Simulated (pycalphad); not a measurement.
All values are pycalphad results on the COST 507 light-alloy database (1999) (1 atm), not direct measurements. The database dates from 1999; later assessments differ in places, in temperatures and in the compounds included. Diffusion is slow at the low end, where real alloys seldom reach equilibrium.

Molar enthalpy of Ni-0.61Cu (at.%) in equilibrium (SER reference):

```
T (°C)  H (kJ/mol)  phases
------  ----------  ------
1627         72.35  LIQUID
1552         69.12  LIQUID
1477         65.89  LIQUID
1402         45.43  FCC_A1
1327         42.58  FCC_A1
1252         39.79  FCC_A1
1177         37.05  FCC_A1
1102         34.37  FCC_A1
1027         31.74  FCC_A1
952          29.16  FCC_A1
877          26.63  FCC_A1
802          24.16  FCC_A1
727          21.73  FCC_A1
652          19.35  FCC_A1
577          17.01  FCC_A1
502          14.70  FCC_A1
427          12.40  FCC_A1
352          10.02  FCC_A1
277           7.33  FCC_A1
```

Cooling from 1477 °C to 1402 °C, across the freezing range, releases 20.5 kJ/mol, or 349 J/g. The slope is 43 J/(mol K) in the liquid and 38 J/(mol K) just below the solidus, where it includes any heat of precipitation. Liquidus 1453 °C, solidus 1453 °C. Changes were sought between steps of 75 K, so a narrower field can be missed.

FCC_A1 is fcc.
